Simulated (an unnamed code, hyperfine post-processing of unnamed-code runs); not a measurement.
# Hyperfine shifts in RbCrSe2 from spin-polarised DFT

Wanted: contact shifts and dipolar anisotropies of 77Se and 87Rb in paramagnetic RbCrSe2 at 320 K.

Method: DFT, PBEsol+U, plane-wave PAW, default files (PAW set soft_2), collinear spin, scalar-relativistic, in the unnamed code.

## Step 1: The structure

The structure is trigonal, space group R3m (No. 160). Conventional cell: a = 3.855 Å, b = 3.855 Å, c = 23.233 Å, α = 90.00°, β = 90.00°, γ = 120.00°. Nearest to Rb lie 6 Se at 3.35 to 3.40 Å. Nearest to Se lie 3 Cr at 2.59 Å and 3 Rb at 3.35 Å. Se has 3 Cr at 2.60 Å and 3 Rb at 3.40 Å nearest. Nearest to Cr lie 6 Se at 2.59 to 2.60 Å. Farther neighbours and most contacts between anions are not listed.

The cell is a computed entry of the Materials Project; it need not be the form that is stable at ambient conditions. The run's cell holds 8 atoms, a multiple of the primitive cell, so that one ion can be reversed against another. The atoms were relaxed beforehand at this level of theory at fixed cell, with all moments parallel.

## Step 2: Saturated spin state

The hyperfine field is read from the state with all Cr moments parallel, which stands for the saturated paramagnet. A Hubbard U holds the open shell closer to the ion than the plain functional does, which changes how much spin reaches the ligands.

Contents of input.yaml:

```yaml
crystal:
  lattice:
    - [-1.92733235, 3.33823755, 0.0]
    - [-7.70932938, 0.0, 0.0]
    - [-1.92733235, 1.11274585, 7.74430218]
  atoms:
    - { symbol: Rb, position: [0.1660084019, 0.0830531766, 0.5018768429] }
    - { symbol: Rb, position: [0.1660084019, 0.5830531766, 0.5018768429] }
    - { symbol: Se, position: [0.6070220297, 0.3035177197, 0.1789205012] }
    - { symbol: Se, position: [0.6070220297, 0.8035177197, 0.1789205012] }
    - { symbol: Se, position: [0.3889158278, 0.1944172146, 0.8333339152] }
    - { symbol: Se, position: [0.3889158278, 0.6944172146, 0.8333339152] }
    - { symbol: Cr, position: [0.9977486206, 0.4988593291, 0.0067841006], spin: 3.0 }
    - { symbol: Cr, position: [0.9977486206, 0.9988593291, 0.0067841006], spin: 3.0 }
magnetization:
  spin_polarized: true
kpoints:
  mp_grid: { grid: [7, 7, 7] }
scf:
  lower_state_search: "off"
  occupations: { method: fermi_dirac, width: 0.02 }
hamiltonian:
  xc: pbesol
  hubbard: [{ species: Cr, l: d, u_eff: 3.7 }]
output:
  efg:
    contact_densities: true
    quadrupole_moments_barn: { Rb: 0.1335, Cr: -0.15 }
  forces: false
  write_density: true
  write_potential: true
  elf: true
  volumetric_format: npy
```

On the command line:

```bash
$ dft run input.yaml --threads 4 --pin off --max-ram 8192MiB --backend cpu --events-out ev --progress --plain --runs-dir out
```

Numbers of over 12 decimals in the logs are rounded to 6 here.

Output:

```text
[a pick of lines, long numbers rounded; other set-up, energy and force rows are left out]
Functional definition: PBEsol
Crystal: 8 atoms, lattice volume = 199.304 Å³
Basis set: ecut = 420 eV, 3915 PW (Γ)
Symmetry: 4 space group operations
Magnetic group: BNS 8.32 (UNI 39), of the structure as read, at distance tolerance 5.8e-5 Å
k-points: 100 of 343 (time reversal used)
Functional: x = pbesol(κ = 0.804, μ = 0.123457), c = pbesol(β = 0.046)
SCF iter   1: F=—  HF=-34836.009751 eV  |F-HF|=—  |Δ(HF+E_count)|=         —  Δρ=4.65e-2 (↑4.27e-2 ↓4.65e-2)  dr2=5.29e1  dr2_m=2.18e-1  M=5.588 μB ∫|m|=7.064 μB  β_m=0.30  ethr=3.10e-3  ⟨swp⟩=7.5  Hψ=57497  notcnv=0  defer=30
preconditioner: auto → Kerker (q_TF=auto, 2.471 Å⁻¹)  [metal: Δε(μ)=0.003 eV  Ē_g=10.092 eV  σ=0.020 eV  W_gap=0.04  n_scr=48 (ndim 8)  ℏωp=18.6 eV  f_vac=0.012  D(μ)=5.44/eV (n_scr^D=40)]
SCF iter   2: F=—  HF=-34833.332136 eV  |F-HF|=—  |Δ(HF+E_count)|=    2.68e0  Δρ=3.30e-2 (↑3.30e-2 ↓3.13e-2)  dr2=1.45e1  dr2_m=1.26e0  M=6.020 μB ∫|m|=8.194 μB  β_m=0.30  ethr=3.10e-3  ⟨swp⟩=3.0  Hψ=25336  notcnv=0  defer=1539
SCF iter   3: F=—  HF=-34832.836887 eV  |F-HF|=—  |Δ(HF+E_count)|=   4.95e-1  Δρ=2.44e-2 (↑2.44e-2 ↓2.36e-2)  dr2=9.60e0  dr2_m=6.78e-1  M=6.000 μB ∫|m|=8.281 μB  β_m=0.65  ethr=3.10e-3  ⟨swp⟩=2.5  Hψ=15908  notcnv=0  defer=1543
SCF iter   4: F=—  HF=-34831.474204 eV  |F-HF|=—  |Δ(HF+E_count)|=    1.36e0  Δρ=6.09e-3 (↑6.09e-3 ↓5.27e-3)  dr2=1.02e0  dr2_m=2.05e-3  M=6.000 μB ∫|m|=8.646 μB  β_m=0.70  ethr=3.10e-3  ⟨swp⟩=3.9  Hψ=26827  notcnv=0  defer=1585
SCF iter   5: F=—  HF=-34831.337619 eV  |F-HF|=—  |Δ(HF+E_count)|=   1.37e-1  Δρ=5.09e-3 (↑5.09e-3 ↓3.18e-3)  dr2=4.62e-1  dr2_m=1.35e-2  M=6.000 μB ∫|m|=8.605 μB  β_m=0.85  ethr=9.24e-4  ⟨swp⟩=2.5  Hψ=18151  notcnv=0  defer=1666
SCF iter   6: F=—  HF=-34831.251894 eV  |F-HF|=—  |Δ(HF+E_count)|=   8.57e-2  Δρ=6.29e-3 (↑6.29e-3 ↓1.67e-3)  dr2=1.45e-1  dr2_m=1.17e-2  M=6.000 μB ∫|m|=8.841 μB  β_m=0.72  ethr=4.20e-4  ⟨swp⟩=3.9  Hψ=20441  notcnv=0  defer=1624
SCF iter   7: F=—  HF=-34831.224301 eV  |F-HF|=—  |Δ(HF+E_count)|=   2.76e-2  Δρ=1.60e-3 (↑1.60e-3 ↓1.01e-3)  dr2=1.87e-2  dr2_m=3.12e-4  M=6.000 μB ∫|m|=8.760 μB  β_m=0.73  ethr=1.32e-4  ⟨swp⟩=2.9  Hψ=23886  notcnv=0  defer=1582
SCF iter   8: F=—  HF=-34831.226592 eV  |F-HF|=—  |Δ(HF+E_count)|=   2.29e-3  Δρ=8.39e-4 (↑8.39e-4 ↓5.36e-4)  dr2=8.31e-3  dr2_m=9.88e-5  M=6.000 μB ∫|m|=8.774 μB  β_m=0.87  ethr=1.70e-5  ⟨swp⟩=2.0  Hψ=24641  notcnv=0  defer=1630
SCF iter   9: F=—  HF=-34831.227886 eV  |F-HF|=—  |Δ(HF+E_count)|=   1.29e-3  Δρ=1.81e-4 (↑1.77e-4 ↓1.81e-4)  dr2=5.93e-4  dr2_m=2.01e-6  M=6.000 μB ∫|m|=8.793 μB  β_m=0.93  ethr=7.56e-6  ⟨swp⟩=2.6  Hψ=18382  notcnv=0  defer=1630
SCF iter  10: F=—  HF=-34831.228641 eV  |F-HF|=—  |Δ(HF+E_count)|=   7.55e-4  Δρ=2.03e-4 (↑2.03e-4 ↓1.06e-4)  dr2=2.35e-4  dr2_m=6.73e-6  M=6.000 μB ∫|m|=8.796 μB  β_m=0.97  ethr=5.39e-7  ⟨swp⟩=2.0  Hψ=18756  notcnv=0  defer=1634
SCF iter  11: F=—  HF=-34831.228778 eV  |F-HF|=—  |Δ(HF+E_count)|=   1.36e-4  Δρ=1.24e-4 (↑1.24e-4 ↓3.28e-5)  dr2=6.44e-5  dr2_m=4.61e-6  M=6.000 μB ∫|m|=8.790 μB  β_m=0.98  ethr=2.14e-7  ⟨swp⟩=2.0  Hψ=18886  notcnv=0  defer=1634
SCF iter  12: F=—  HF=-34831.228899 eV  |F-HF|=—  |Δ(HF+E_count)|=   1.21e-4  Δρ=3.73e-5 (↑3.73e-5 ↓1.30e-5)  dr2=7.10e-6  dr2_m=3.53e-7  M=6.000 μB ∫|m|=8.791 μB  β_m=0.97  ethr=5.85e-8  ⟨swp⟩=1.5  Hψ=14313  notcnv=0  defer=1634
SCF iter  13: F=—  HF=-34831.228899 eV  |F-HF|=—  |Δ(HF+E_count)|=   7.88e-8  Δρ=8.21e-6 (↑8.21e-6 ↓3.65e-6)  dr2=3.42e-7  dr2_m=1.79e-8  M=6.000 μB ∫|m|=8.791 μB  β_m=0.99  ethr=6.46e-9  ⟨swp⟩=2.1  Hψ=15810  notcnv=0  defer=1634
SCF iter  14: F=—  HF=-34831.228899 eV  |F-HF|=—  |Δ(HF+E_count)|=   8.91e-8  Δρ=4.98e-6 (↑4.98e-6 ↓2.10e-6)  dr2=1.30e-7  dr2_m=6.25e-9  M=6.000 μB ∫|m|=8.791 μB  β_m=0.83  ethr=9.09e-11  ⟨swp⟩=11.4  Hψ=63582  notcnv=0
SCF iter  15: F=-34831.228899 eV  HF=-34831.228899 eV  |F-HF|=5.89e-10  |Δ(HF+E_count)|=   3.46e-8  Δρ=1.12e-6 (↑1.11e-6 ↓1.12e-6)  dr2=2.15e-8  dr2_m=9.02e-11  M=6.000 μB ∫|m|=8.791 μB  ethr=9.09e-11  ⟨swp⟩=3.0  Hψ=29752  notcnv=0
SCF 1 converged in 15 iterations: F = -34831.228899 eV  dr2 = 2.15e-8
SCF converged after 15 iterations
Magnetization: 6.0000 μB (58.0000 up, 52.0000 down)
Absolute magnetization: 8.7329 μB (∫|ρ↑−ρ↓|, with the PAW one-centre terms)
Per-site moments (μB) at R_I (Å): [(-0.016112, 1.380967), (-0.016112, 1.380967), (-0.222386, 1.070093), (-0.222386, 1.070093), (-0.230515, 1.072253), (-0.230515, 1.072253), (3.293098, 1.070093), (3.293098, 1.070093)]
Free energy (F): -34831.228899 eV
Fermi energy:    8.522013 eV
--- PAW observables at the nuclei: V_zz in 10²¹ V/m², potentials from the cell's mean, atoms counted from 1 ---
  atom   1  Rb V_zz =    -8.683813   η = 0.0001   by run symmetry: allowed   C_q = -28.0315 MHz
            electrostatic potential = -5307.145974 V   contact ρ = 361346.753795 e/Å³   contact ρ_s (e/Å³): all electrons -0.175736, valence -0.177273
  atom   2  Rb V_zz =    -8.683813   η = 0.0001   by run symmetry: allowed   C_q = -28.0315 MHz
            electrostatic potential = -5307.145974 V   contact ρ = 361346.753795 e/Å³   contact ρ_s (e/Å³): all electrons -0.175736, valence -0.177273
  atom   3  Se V_zz =    -2.899831   η = 0.0066   by run symmetry: allowed
            electrostatic potential = -4710.625173 V   contact ρ = 262391.984506 e/Å³   contact ρ_s (e/Å³): all electrons -1.332456, valence -0.986708
  atom   4  Se V_zz =    -2.899831   η = 0.0066   by run symmetry: allowed
            electrostatic potential = -4710.625173 V   contact ρ = 262391.984506 e/Å³   contact ρ_s (e/Å³): all electrons -1.332456, valence -0.986708
  atom   5  Se V_zz =    -2.548508   η = 0.0078   by run symmetry: allowed
            electrostatic potential = -4710.637917 V   contact ρ = 262392.488103 e/Å³   contact ρ_s (e/Å³): all electrons -1.270805, valence -0.916607
  atom   6  Se V_zz =    -2.548508   η = 0.0078   by run symmetry: allowed
            electrostatic potential = -4710.637917 V   contact ρ = 262392.488103 e/Å³   contact ρ_s (e/Å³): all electrons -1.270805, valence -0.916607
  atom   7  Cr V_zz =    +1.041699   η = 0.0110   by run symmetry: allowed   C_q = -3.7782 MHz
            electrostatic potential = -2856.750588 V   contact ρ = 76134.714751 e/Å³   contact ρ_s (e/Å³): all electrons -1.018399, valence +5.359809
  atom   8  Cr V_zz =    +1.041699   η = 0.0110   by run symmetry: allowed   C_q = -3.7782 MHz
            electrostatic potential = -2856.750588 V   contact ρ = 76134.714751 e/Å³   contact ρ_s (e/Å³): all electrons -1.018399, valence +5.359809
--- Band table (eV; the first three rows and the last of 200) ---
  k-point 0 ↑: bands = ["-64.2238", "-64.2233", "-38.5665", "-38.5664", "-38.5660", "-38.5658", "-38.5582", "-38.5580", "-38.5580", "-38.5580", "-38.5534", "-38.5530", "-38.5445", "-38.5445", "-38.5442", "-38.5439", "-38.5384", "-38.5383", "-38.5382", "-38.5382", "-38.5341", "-38.5337", "-35.6903", "-35.6893", "-35.6880", "-35.6814", "-35.6793", "-35.6792", "-18.8948", "-18.8064", "-4.8620", "-4.1647", "-4.0861", "-3 [...]
  k-point 1 ↑: bands = ["-64.2238", "-64.2233", "-38.5665", "-38.5664", "-38.5660", "-38.5658", "-38.5581", "-38.5580", "-38.5580", "-38.5580", "-38.5534", "-38.5530", "-38.5445", "-38.5445", "-38.5442", "-38.5439", "-38.5384", "-38.5383", "-38.5382", "-38.5382", "-38.5341", "-38.5337", "-35.6903", "-35.6893", "-35.6880", "-35.6814", "-35.6793", "-35.6792", "-18.8946", "-18.8063", "-4.9092", "-4.0778", "-4.0719", "-3 [...]
  k-point 2 ↑: bands = ["-64.2237", "-64.2233", "-38.5665", "-38.5664", "-38.5660", "-38.5658", "-38.5581", "-38.5580", "-38.5580", "-38.5580", "-38.5534", "-38.5530", "-38.5445", "-38.5445", "-38.5442", "-38.5439", "-38.5384", "-38.5383", "-38.5382", "-38.5382", "-38.5341", "-38.5337", "-35.6903", "-35.6893", "-35.6880", "-35.6814", "-35.6793", "-35.6792", "-18.8942", "-18.8060", "-4.9915", "-4.0566", "-3.8679", "-3 [...]
  k-point 99 ↓: bands = ["-60.7725", "-60.7725", "-38.6104", "-38.6103", "-38.6102", "-38.6101", "-38.6000", "-38.5999", "-38.5997", "-38.5997", "-38.5934", "-38.5934", "-38.5900", "-38.5899", "-38.5897", "-38.5897", "-38.5815", "-38.5814", "-38.5813", "-38.5813", "-38.5754", "-38.5753", "-32.2898", "-32.2893", "-32.2868", "-32.2843", "-32.2628", "-32.2623", "-18.8278", "-18.8078", "-4.2895", "-4.1275", "-3.9551", "- [...]
Occupation matrices written to <dir>
```

The job ended after 99 s (4 threads of Arm Neoverse V2, shared host; peak memory 2.3 GiB; 6.4 min of CPU time).

The cell holds 6.00 μB on 2 Cr, so S = 1.50. The contact field is B = (2μ₀/3) μB ρ_s, 7.769 T for 1 e/Å³, and A_iso = γB/(2πS) sums over all ions. The valence part leaves out the polarisation of the shells that the files keep in the core (H has none; for Li and Na most or all inner electrons count as valence):

```tsv
site	atom	atoms in cell	links to Cr	field (T)	valence part (T)	A_iso (MHz)
Se(1)	3	2	bonded to 3 Cr at 2.59 Å	-10.4	-7.67	-56.3
Se(2)	5	2	bonded to 3 Cr at 2.60 Å	-9.87	-7.12	-53.7
Rb	1	2	13 Cr through links of 80° (3), 96° (6), 132° (6) and 163° (3)	-1.37	-1.38	-12.7
```

Spin density in the bc plane at fractional x = 0.166, with atoms of Rb within 0.2 Å of it.

Ten even steps from '0' (-0.1 e/Å³) to '9' (1.1 e/Å³), each cell a mean:
```
5110000014951100000149
2100000011321000000113
1100000001111000000011
0000000000000000000000
0000000000000000000000
0000000000000000000000
0000000000000000000000
0000000000000000000000
0000000000000000000000
0000000000000000000000
0000000000000000000000
0000000000000000000000
0000000000000000000000
0000000000000000000000
0000000000000000000000
0000000000000000000000
0000000000000000000000
0000000000000000000000
0000000000000000000000
1000000111110000001111
3100000123331000001233
6210000137962100001379
```
Columns run along b (7.7 Å), rows up along c (8.1 Å). Atoms in or near the plane, at fractional coordinates: Rb at (0.08, 0.50), Rb at (0.58, 0.50).

## Step 3: One ion reversed at a time

Above the ordering point the moments are not free: their couplings set the Weiss constant, which scales every shift. Reversing one ion measures these couplings, and shows at once how much of each shift that ion sends.

input.yaml, the sections that differ from step 2:

```yaml
crystal:
  lattice:
    - [-1.92733235, 3.33823755, 0.0]
    - [-7.70932938, 0.0, 0.0]
    - [-1.92733235, 1.11274585, 7.74430218]
  atoms:
    - { symbol: Rb, position: [0.1660084019, 0.0830531766, 0.5018768429] }
    - { symbol: Rb, position: [0.1660084019, 0.5830531766, 0.5018768429] }
    - { symbol: Se, position: [0.6070220297, 0.3035177197, 0.1789205012] }
    - { symbol: Se, position: [0.6070220297, 0.8035177197, 0.1789205012] }
    - { symbol: Se, position: [0.3889158278, 0.1944172146, 0.8333339152] }
    - { symbol: Se, position: [0.3889158278, 0.6944172146, 0.8333339152] }
    - { symbol: Cr, position: [0.9977486206, 0.4988593291, 0.0067841006], spin: -3.3 }
    - { symbol: Cr, position: [0.9977486206, 0.9988593291, 0.0067841006], spin: 3.3 }
output:
  efg:
    contact_densities: true
    quadrupole_moments_barn: { Rb: 0.1335, Cr: -0.15 }
  forces: false
# magnetization, kpoints, scf, hamiltonian: as in step 2
```

Output:

```text
[a pick of lines, long numbers rounded; other set-up, energy and force rows are left out]
[...]
atom   1  Rb V_zz =    -8.589218   η = 0.0056   by run symmetry: allowed   C_q = -27.7261 MHz
[...]
atom   2  Rb V_zz =    -8.589218   η = 0.0056   by run symmetry: allowed   C_q = -27.7261 MHz
[...]
atom   3  Se V_zz =    -4.747356   η = 0.2978   by run symmetry: allowed
[...]
atom   4  Se V_zz =    -4.747356   η = 0.2978   by run symmetry: allowed
[...]
atom   5  Se V_zz =    -4.307487   η = 0.3236   by run symmetry: allowed
[...]
atom   6  Se V_zz =    -4.307487   η = 0.3236   by run symmetry: allowed
[...]
atom   7  Cr V_zz =    +0.716540   η = 0.1555   by run symmetry: allowed   C_q = -2.5989 MHz
[...]
atom   8  Cr V_zz =    +0.716540   η = 0.1555   by run symmetry: allowed   C_q = -2.5989 MHz
[...]
Occupation matrices written to <dir>
```

Run time: 38 s. Hardware: 4 threads; peak memory 2.1 GiB.

The parallel state has -34831.2289 eV at zero smearing. Each flip reverses one ion with all its periodic images. It gives an energy and, by half the change of the contact field, the share of that set of ions in each shift at 320 K (ppm; atoms of one site can get unlike shares):

```tsv
atom reversed	energy (eV)	change (meV)	Se(1)	Se(2)	Rb
Cr7	-34831.0565	172.4	-24700 / -11500	-23500 / -11000	-8070 / 3290
```

In mean-field theory Θ = ΔE (S + 1) / (6 S k_B): Θ = 556 K. Couplings between an ion and its own images are missing, and in this cell images lie no farther than 1.2 times the shortest distance between magnetic ions, so couplings that may matter are lost and this Θ is not relied on. Θ = 0 is used for the shifts.

## Step 4: Cost against result

Spin transfer to the ligands hangs on how far the functional delocalises the open shell, so other levels show how much the fields depend on it.

Contact fields (T) with all moments parallel; times on 4 threads of Arm Neoverse V2, shared host. Each level takes the cutoff that its files ask for.

```tsv
level	moment (μB)	time	Se(1)	Se(2)	Rb
PBEsol +U Cr 3.7 eV	6.00	99 s	-10.4	-9.87	-1.37
r2SCAN	6.00	2.5 min	-4.48	-4.42	0.453
PBEsol +U Cr 2.5 eV	6.00	94 s	-7.53	-7.12	-0.442
```

## Step 5: From fields to shifts

The shift is δ = B · g μB (S + 1) / (3 k_B (T − Θ)) with g = 2; at 320 K and Θ = 0 K one tesla gives 3499 ppm. The anisotropy is a sum over point dipoles on the Cr ions, scaled alike; on atoms bound to Cr, spin in their own p shell adds an anisotropy that this leaves out.

```tsv
site	nucleus	δ_iso (ppm)	reduced anisotropy (ppm)	asymmetry
Se(1)	77Se	-36200	-610	0.00
Se(2)	77Se	-34500	-591	0.00
Rb	87Rb	-4780	833	0.00
```

The reduced anisotropy is δ_zz − δ_iso, with zz the principal value farthest from δ_iso. The Weiss constant adds its own doubt: exchange couplings from semilocal functionals with a U can miss even their sign, and a Θ lower by 100 K would lower every shift by 24 %.

## Step 6: Summary of results

```json
{
  "spin of Cr": "1.50",
  "Weiss constant, mean field (rough, not used)": "556 K",
  "77Se contact shift at 320 K, Θ = 0 K": "-36200, -34500 ppm",
  "87Rb contact shift at 320 K, Θ = 0 K": "-4780 ppm"
}
```

**Reading.** At 320 K the Cr moments shift 77Se on Se(1) by -36200 ppm, 77Se on Se(2) by -34500 ppm and 87Rb on Rb by -4780 ppm, scaled with a pure Curie law. No measured Weiss constant is at hand, and the one from single flips is too rough to scale with, so the shifts are given for a pure Curie law; the couplings found are strong, so their size is uncertain by a factor of two or more. The flip reverses only 4 of the 6 nearest couplings; if all are alike and farther ones are small, Θ would be near 833 K, too near or above this temperature for the scaling to hold. Over the levels shown that keep the moment, the field at Se(1) runs from -10.4 T (PBEsol +U Cr 3.7 eV) to -4.48 T (r2SCAN); among the sites in the table it changes sign at Rb. On Rb the levels differ even in sign, so neither size nor sign of that shift is settled. 2 further runs of this session (trial settings, or flips that did not finish) are not shown. All this holds only well above the ordering temperature and the strongest exchange, neither of which is computed. The orbital (chemical) shift and the pseudocontact shift from g anisotropy are not included. Couplings this strong may order the moments above this temperature, where no paramagnetic shift is seen. For anions bound to the magnetic ion the point-dipole anisotropy lacks the spin in their own p orbitals, and their lines are broad and relax fast. On Se(1) and Se(2) total and valence fields differ by over a quarter of the total (by up to 0.28 times the total); that core part hangs on the functional and on the program's treatment of the cores, and where it exceeds the total neither size nor sign of the shift is settled. The dipole sum is for a spherical crystallite; bulk susceptibility, which broadens real lines, and quadrupolar couplings are left out.

[Logs are printed without paths, hosts, clocks, repeated set-up lines and the standing remarks that a program may print on its own settings, such as how far it seeks lower states.]

[Hosts, paths, dates, database ids (printed as entryN), source tags and the programs' standing remarks are cut or masked in the printed files.]
